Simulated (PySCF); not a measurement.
Gas-phase reaction: 2 B₂O₂ + 3 H₂ → 2 HBO₂ + 2 BH₂

Computed with PySCF and rigid-rotor harmonic-oscillator thermochemistry at 1 bar. The comparison is the NASA 1993 polynomial table, which mixes measured and estimated data. After a fit of one offset per element over all species, the range-separated, M06-2X, PBE0/def2-QZVP and CCSD(T)/def2-TZVPP enthalpies, where run, lie to one side of the table for BH₂ (+121 kJ/mol): a fault of the table's entry, another state or a shared error of the levels is possible; this was not checked at source. S°(298 K) at PBE0/def2-TZVP differs from the NASA 1993 table for BH₂ (+14 J/mol/K); whether the harmonic model or the table's entry is off was not settled. † marks an energy on the PBE0/def2-TZVP geometry and frequencies; other levels use their own. MP2 and CCSD(T) freeze the core. 6-31G* has spherical d functions here. Open shells (unrestricted): BH₂ (multiplicity 2); the rest are closed-shell singlets. B3LYP is the form with VWN-RPA correlation. For this reaction the table lies outside the span of B3LYP, CCSD(T), M06-2X, MP2, PBE0, r2SCAN, ωB97M-V, ωB97X-V in their largest bases here; which side is off was not settled. MP2 isn't extrapolated to the basis-set limit; its ΔH°(298 K) is 513.2 kJ in def2-SVP and 476.6 kJ in def2-TZVPP. CCSD(T) isn't extrapolated to the basis-set limit; its ΔH°(298 K) is 495.4 kJ in def2-SVP and 454.2 kJ in def2-TZVPP. The harmonic model lacks anharmonicity and excited electronic states, which grow with temperature; levels with a mode under 35 cm⁻¹ are left out. The table's entry may be an old estimate for B₂O₂, HBO₂, BH₂ (not checked at source). Warning, large T1 diagnostic: B₂O₂ (CCSD(T)/def2-SVP†, CCSD(T)/def2-TZVPP†).

```
level                ΔH°(298 K), kJ  minus table  ΔG°(1000 K), kJ
-------------------  --------------  -----------  ---------------
table                         192.4            -            249.2
B3LYP/6-31G*                  490.6        298.2            518.1
B3LYP/def2-TZVP†              449.4        257.0            479.1
BLYP/def2-TZVP†               499.8        307.4            529.5
CCSD(T)/def2-SVP†             495.4        303.0            525.2
CCSD(T)/def2-TZVPP†           454.2        261.8            483.9
MP2/def2-TZVPP†               476.6        284.2            506.4
PBE/def2-SVP                  489.3        296.9            517.2
PBE0/def2-QZVP†               401.5        209.1            431.3
ωB97M-V/def2-TZVP†            456.0        263.6            485.7
```
